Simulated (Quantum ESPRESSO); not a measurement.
KTl2GaF6, space group Fm-3m (No. 225):

```xyz
10
Lattice="0.0000 4.4734 4.4734 4.4734 0.0000 4.4734 4.4734 4.4734 0.0000" Properties=species:S:1:pos:R:3 pbc="T T T"
K      4.4734     4.4734     4.4734
Tl     2.2367     2.2367     2.2367
Tl     6.7100     6.7100     6.7100
Ga     0.0000     0.0000     0.0000
F      1.9272     4.4734     4.4734
F      7.0195     4.4734     4.4734
F      4.4734     1.9272     4.4734
F      4.4734     7.0195     4.4734
F      4.4734     4.4734     1.9272
F      4.4734     4.4734     7.0195
```
The geometry is a computed Materials Project entry, not a measured one. It is KTl2GaF6 in Fm-3m; whether this form has been observed was not checked. Stability against distortions was not tested.

```tsv
site	Wyckoff letter	site symmetry
K	b	m-3m
Tl	c	-43m
Ga	a	m-3m
F	e	4mm
```

Cores are frozen. Against all-electron runs on small test molecules, this scheme's |Vzz| missed by −6 to +4 % (−29 % in KF) on F.

### Question
Where does symmetry force the field gradient to vanish or to be axial, and what does the PAW reconstruction of the field gradient on a scalar-relativistic PBE ground state (a modified build of Quantum ESPRESSO, JTH datasets) give?

### Answer
```tsv
site	by symmetry	Vzz (a.u.)	η_Q
K	vanishes (cubic site)	0	–
Tl	vanishes (cubic site)	0	–
Ga	vanishes (cubic site)	0	–
F	axial, η = 0 (an axis of order 3 or more)	0.807	0.00
```
